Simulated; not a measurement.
Related cells compared by their volume per atom.

Cell A: B (P4₂/nnm), 50 atoms in the cell; this is a cell whose start was taken from, or built on, an entry of a structure database, and that this text hasn't matched to a measured one, k-point mesh 4×4×7 on the run's own vectors.
```
B
1.0
    8.84248     0.00000     0.00000
    0.00000     8.84248     0.00000
    0.00000     0.00000     4.94643
B
50
Direct
  0.32975   0.08631   0.40448
  0.41369   0.82975   0.90448
  0.67025   0.91369   0.40448
  0.58631   0.17025   0.90448
  0.32975   0.91369   0.59552
  0.41369   0.17025   0.09552
  0.67025   0.08631   0.59552
  0.58631   0.82975   0.09552
  0.17025   0.41369   0.09552
  0.08631   0.67025   0.59552
  0.82975   0.58631   0.09552
  0.91369   0.32975   0.59552
  0.17025   0.58631   0.90448
  0.08631   0.32975   0.40448
  0.82975   0.41369   0.90448
  0.91369   0.67025   0.40448
  0.22816   0.08277   0.08900
  0.41723   0.72816   0.58900
  0.77184   0.91723   0.08900
  0.58277   0.27184   0.58900
  0.22816   0.91723   0.91100
  0.41723   0.27184   0.41100
  0.77184   0.08277   0.91100
  0.58277   0.72816   0.41100
  0.27184   0.41723   0.41100
  0.08277   0.77184   0.91100
  0.72816   0.58277   0.41100
  0.91723   0.22816   0.91100
  0.27184   0.58277   0.58900
  0.08277   0.22816   0.08900
  0.72816   0.41723   0.58900
  0.91723   0.77184   0.08900
  0.12877   0.12877   0.39222
  0.37123   0.62877   0.89222
  0.87123   0.87123   0.39222
  0.62877   0.37123   0.89222
  0.12877   0.87123   0.60778
  0.37123   0.37123   0.10778
  0.87123   0.12877   0.60778
  0.62877   0.62877   0.10778
  0.24590   0.24590   0.57644
  0.25410   0.74590   0.07644
  0.75410   0.75410   0.57644
  0.74590   0.25410   0.07644
  0.24590   0.75410   0.42356
  0.25410   0.25410   0.92356
  0.75410   0.24590   0.42356
  0.74590   0.74590   0.92356
  0.00000   0.00000   0.50000
  0.50000   0.50000   0.00000
```

Cell B: B (Pnnm), 28 atoms in the cell; this is a cell whose start was taken from, or built on, an entry of a structure database, and that this text hasn't matched to a measured one, k-point mesh 7×6×5 on the run's own vectors.
```yaml
crystal:
  lattice:
    - [5.04019, 0.00000, 0.00000]
    - [0.00000, 5.60767, 0.00000]
    - [0.00000, 0.00000, 6.92354]
  atoms:
    - { symbol: B, position: [0.65280, 0.90736, 0.29100] }
    - { symbol: B, position: [0.34720, 0.09264, 0.70900] }
    - { symbol: B, position: [0.34720, 0.09264, 0.29100] }
    - { symbol: B, position: [0.65280, 0.90736, 0.70900] }
    - { symbol: B, position: [0.15280, 0.59264, 0.20900] }
    - { symbol: B, position: [0.84720, 0.40736, 0.79100] }
    - { symbol: B, position: [0.84720, 0.40736, 0.20900] }
    - { symbol: B, position: [0.15280, 0.59264, 0.79100] }
    - { symbol: B, position: [0.14793, 0.77126, 0.00000] }
    - { symbol: B, position: [0.85207, 0.22874, 0.00000] }
    - { symbol: B, position: [0.64793, 0.72874, 0.50000] }
    - { symbol: B, position: [0.35207, 0.27126, 0.50000] }
    - { symbol: B, position: [0.83565, 0.99189, 0.50000] }
    - { symbol: B, position: [0.16435, 0.00811, 0.50000] }
    - { symbol: B, position: [0.33565, 0.50811, 0.00000] }
    - { symbol: B, position: [0.66435, 0.49189, 0.00000] }
    - { symbol: B, position: [0.33938, 0.78110, 0.37436] }
    - { symbol: B, position: [0.66062, 0.21890, 0.62564] }
    - { symbol: B, position: [0.66062, 0.21890, 0.37436] }
    - { symbol: B, position: [0.33938, 0.78110, 0.62564] }
    - { symbol: B, position: [0.83938, 0.71890, 0.12564] }
    - { symbol: B, position: [0.16062, 0.28110, 0.87436] }
    - { symbol: B, position: [0.16062, 0.28110, 0.12564] }
    - { symbol: B, position: [0.83938, 0.71890, 0.87436] }
    - { symbol: B, position: [0.17015, 0.52070, 0.50000] }
    - { symbol: B, position: [0.82985, 0.47930, 0.50000] }
    - { symbol: B, position: [0.67015, 0.97930, 0.00000] }
    - { symbol: B, position: [0.32985, 0.02070, 0.00000] }
```

Computed with an electronic-structure code (plane waves, PAW), its PAW set soft_1. Each column's cells are at rest at that level. The structures are the rest points that the relaxations reached, not proven lowest. Larger cells are relaxed from a start prepared with the learned potential CHGNet, on a coarser mesh till forces fall under 0.03 eV/Å, which some starts already meet. The meshes named are those of the closing points.

Values (Å³):

```
cell   PBE  r2SCAN (own geometry)
----  ----  ---------------------
A     7.74                   7.70
B     6.99                   6.98
```

With PBE the value of A exceeds that of B by 0.75 Å³. With r2SCAN (own geometry) the value of A exceeds that of B by 0.72 Å³.

The program is a quantum-chemistry and plane-wave code.
